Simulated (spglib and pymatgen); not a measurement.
**HoZnSi structure problem**

The cell below is in an arbitrary setting: basis, origin, orientation and order of atoms are not standard.

```cif
data_HoSiZn
_chemical_formula_sum 'Ho1 Si1 Zn1'
_space_group_name_H-M_alt 'P 1'
_space_group_IT_number 1
_cell_length_a 5.72022
_cell_length_b 4.06505
_cell_length_c 5.72022
_cell_angle_alpha 110.813
_cell_angle_beta 104.033
_cell_angle_gamma 135.287
loop_
_space_group_symop_operation_xyz
  'x, y, z'
loop_
_atom_site_label
_atom_site_type_symbol
_atom_site_fract_x
_atom_site_fract_y
_atom_site_fract_z
_atom_site_occupancy
Ho1 Ho 0.08035 0.81550 0.28746 1
Si1 Si 0.91368 0.31550 0.62080 1
Zn1 Zn 0.24701 0.31550 0.95413 1
```

Problem. What is the symmetry of this crystal? Give space group, standard cell and sites.

Solution. Hexagonal, point group -6m2, Pearson symbol hP3; the primitive cell holds 3 atoms. Sites, in one of the equivalent choices of origin:

Space group P-6m2 (No. 187); a = b = 4.0651 Å, c = 4.0245 Å, α = β = 90.00°, γ = 120.00°

```json
[
 {"atom": "Ho", "site": "1a", "symmetry": "-6m2", "x": "0.0000", "y": "0.0000", "z": "0.0000"},
 {"atom": "Zn", "site": "1f", "symmetry": "-6m2", "x": "0.6667", "y": "0.3333", "z": "0.5000"},
 {"atom": "Si", "site": "1d", "symmetry": "-6m2", "x": "0.3333", "y": "0.6667", "z": "0.5000"}
]
```

Structure: Materials Project mp-1223786, relaxed with DFT. By spglib and pymatgen, symprec 0.01 Å.
